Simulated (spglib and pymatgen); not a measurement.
```yaml
crystal:
  lattice:
    - [4.15009, 0.00000, 0.00000]
    - [0.00000, 4.15009, 0.00000]
    - [0.00000, 0.00000, 10.41825]
  atoms:
    - { symbol: Rb, position: [0.00000, 0.00000, 0.50000] }
    - { symbol: Zn, position: [0.00000, 0.50000, 0.15770] }
    - { symbol: Zn, position: [0.00000, 0.50000, 0.84230] }
    - { symbol: Zn, position: [0.50000, 0.00000, 0.15770] }
    - { symbol: Zn, position: [0.50000, 0.00000, 0.84230] }
    - { symbol: As, position: [0.00000, 0.00000, 0.00000] }
    - { symbol: As, position: [0.50000, 0.50000, 0.28946] }
    - { symbol: As, position: [0.50000, 0.50000, 0.71054] }
```

### Question
Compute the reciprocal basis b1, b2, b3 (a_i·b_j = 2π δ_ij).

### Answer
rows in 1/Å:
```
1.5140  0.0000  0.0000
0.0000  1.5140  0.0000
0.0000  0.0000  0.6031
```

Zone volume 1.382 Å⁻³.

### Question
How many irreducible k-points remain of a Γ-centred 8×8×4 mesh, with time reversal?

### Answer
45 of 256.

Coordinates from mp-975144 of the Materials Project (computed, not measured). Analysis: spglib and pymatgen, 0.01 Å.
